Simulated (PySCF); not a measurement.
Isomers of C5H8. All species are isolated molecules in the gas phase. One relaxed conformer stands for each flexible species; it need not be the lowest. Strings in code marks are SMILES. All members: neutral, multiplicity 1. Level: B3LYP-D3(BJ)/def2-TZVP (PySCF). B3LYP has the VWN-RPA correlation part, as in Gaussian. Delta-SCF ions had no search for a lower state.  The removal energy is E(N − 1 electrons) − E(N electrons) at the parent's geometry; ε(HOMO) is measured against the vacuum level.

```
species                             −ε(HOMO) (eV)  vertical ionisation energy (Delta-SCF) (eV)
----------------------------------  -------------  -------------------------------------------
`CC1=C(C)C1`                                 6.28                                         8.60
`C=C/C=C\C` (C–C–C–C torsion 180°)           6.28                                         8.44
`CCC1=CC1` (C–C–C–C torsion 0°)              6.62                                         9.04
`C[C@@H]1C=CC1`                              6.93                                     withheld
`CCC1C=C1` (C–C–C–C torsion 147°)            6.95                                         9.35
`C#CCCC` (C–C–C–C torsion 180°)              7.42                                        10.02
`C#CC(C)C`                                   7.43                                         9.94
```

### Question
Fit vertical ionisation energy (Delta-SCF) = a + b·x to the 6 complete rows by least squares, with x = −ε(HOMO) in eV. Give a, b and the rms residual, and predict the withheld value.

### Answer
Means of the 6 rows: x̄ = 6.83, ȳ = 9.2317 eV. Σ(x − x̄)² = 1.3716 and Σ(x − x̄)(y − ȳ) = 1.7274, so b = 1.259 and a = ȳ − b·x̄ = 0.633 eV. The rms residual is 0.063 eV. At x = 6.93 the line gives 9.36 eV. The run for `C[C@@H]1C=CC1` gave 9.33 eV, so the line is off by 0.03 eV, within twice the rms residual.

Codes: PySCF.
